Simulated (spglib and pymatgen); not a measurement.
PrO2 in Fm-3m

Space group Fm-3m (No. 225); a = b = c = 5.7251 Å, α = β = γ = 90.00°

```
atom  site  symmetry       x       y       z
----  ----  --------  ------  ------  ------
Pr      4a      m-3m  0.0000  0.0000  0.0000
O       8c      -43m  0.2500  0.2500  0.2500
```

Task: Expand the sites to the full conventional cell.

Result: 12 atoms, in fractional coordinates:

| atom | x | y | z |
|---|---|---|---|
| Pr | 0.0000 | 0.0000 | 0.0000 |
| Pr | 0.0000 | 0.5000 | 0.5000 |
| Pr | 0.5000 | 0.0000 | 0.5000 |
| Pr | 0.5000 | 0.5000 | 0.0000 |
| O | 0.2500 | 0.2500 | 0.2500 |
| O | 0.2500 | 0.2500 | 0.7500 |
| O | 0.2500 | 0.7500 | 0.2500 |
| O | 0.2500 | 0.7500 | 0.7500 |
| O | 0.7500 | 0.2500 | 0.2500 |
| O | 0.7500 | 0.2500 | 0.7500 |
| O | 0.7500 | 0.7500 | 0.2500 |
| O | 0.7500 | 0.7500 | 0.7500 |

Structure: Materials Project mp-1302, relaxed with DFT. Analysis: spglib and pymatgen, 0.01 Å.
